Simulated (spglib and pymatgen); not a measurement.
```cif
data_Ce8Er22S44
_chemical_formula_sum 'Ce8 Er22 S44'
_space_group_name_H-M_alt 'C2/m'
_space_group_IT_number 12
_space_group_name_Hall '-C 2y'
_cell_length_a 39.15363
_cell_length_b 3.92982
_cell_length_c 11.36114
_cell_angle_alpha 90.000
_cell_angle_beta 91.458
_cell_angle_gamma 90.000
loop_
_atom_site_label
_atom_site_type_symbol
_atom_site_symmetry_multiplicity
_atom_site_Wyckoff_symbol
_atom_site_fract_x
_atom_site_fract_y
_atom_site_fract_z
_atom_site_occupancy
Ce1 Ce 4 i 0.36700 0.00000 0.34840 1
Ce2 Ce 4 i 0.10450 0.00000 0.01150 1
Er1 Er 4 i 0.46200 0.00000 0.27080 1
Er2 Er 4 i 0.06960 0.00000 0.36140 1
Er3 Er 4 i 0.26320 0.00000 0.35220 1
Er4 Er 4 i 0.29750 0.50000 0.05870 1
Er5 Er 2 a 0.00000 0.00000 0.00000 1
Er6 Er 4 i 0.15750 0.50000 0.30050 1
S1 S 4 i 0.09270 0.50000 0.21170 1
S2 S 4 i 0.08790 0.00000 0.75120 1
S3 S 4 i 0.00800 0.00000 0.24050 1
S4 S 4 i 0.35050 0.00000 0.09180 1
S5 S 4 i 0.45310 0.00000 0.03080 1
S6 S 4 i 0.16900 0.00000 0.15070 1
S7 S 4 i 0.25480 0.00000 0.11900 1
S8 S 4 i 0.18910 0.00000 0.69040 1
S9 S 4 i 0.44490 0.00000 0.49280 1
S10 S 4 i 0.13480 0.00000 0.45350 1
S11 S 4 i 0.28040 0.00000 0.58900 1
```

How many optical modes are there at Γ, of which symmetry, and which show in IR and Raman spectra?

Point group 2/m, 37 atoms in the primitive cell, 111 modes. Γ = 36Ag + 18Bg + 19Au + 38Bu. Acoustic: Au + 2Bu. IR active: 18Au + 36Bu. Raman active: 36Ag + 18Bg. Silent: none. (Labels as in phonopy's character tables, standard setting.)

Structure: Materials Project mp-1213853, relaxed with DFT. Worked out with spglib and pymatgen to 0.01 Å.
